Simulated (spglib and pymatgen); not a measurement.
**Li2ScP2HO8 in P2₁**

Space group P2₁ (No. 4); a = 4.9130 Å, b = 8.3012 Å, c = 7.7595 Å, α = γ = 90.00°, β = 103.99°

```tsv
atom	site	symmetry	x	y	z
Li	2a	1	0.6350	0.1333	0.0927
Li	2a	1	0.1452	0.3646	0.5871
Sc	2a	1	0.2487	0.0004	0.7436
H	2a	1	0.2098	0.9795	0.2350
P	2a	1	0.1190	0.3434	0.9847
P	2a	1	0.6130	0.1502	0.4744
O	2a	1	0.8909	0.3226	0.0883
O	2a	1	0.3934	0.1757	0.5864
O	2a	1	0.0064	0.9324	0.2001
O	2a	1	0.4917	0.0601	0.2986
O	2a	1	0.2391	0.1833	0.9359
O	2a	1	0.7362	0.3149	0.4348
O	2a	1	0.3571	0.4536	0.0851
O	2a	1	0.1437	0.5450	0.4150
```

Question: How many optical modes are there at Γ, of which symmetry, and which show in IR and Raman spectra?

Answer: Point group 2, 28 atoms in the primitive cell, 84 modes. Γ = 42A + 42B. Acoustic: A + 2B. IR active: 41A + 40B. Raman active: 41A + 40B. Silent: none. (Labels as in phonopy's character tables, standard setting.)

Question: Can this crystal be polar, piezoelectric or chiral, and how many independent tensor components has it?

Answer: 
* **Point group**: 2
* **Centre of inversion**: no
* **Chiral (Sohncke) group**: yes
* **Spontaneous polarisation**: allowed, components y
* **Dielectric tensor**: 4 independent; non-zero ε11, ε22, ε33, ε13
* **Piezoelectric tensor**: 8 independent; non-zero d14, d16, d21, d22, d23, d25, d34, d36
* **Elastic tensor**: 13 independent; non-zero C11, C12, C13, C15, C22, C23, C25, C33, C35, C44, C46, C55, C66

(Cartesian frame: b along y, a along x; Voigt indices.)

Coordinates from mp-1222849 of the Materials Project (computed, not measured). (spglib and pymatgen; tolerance 0.01 Å.)
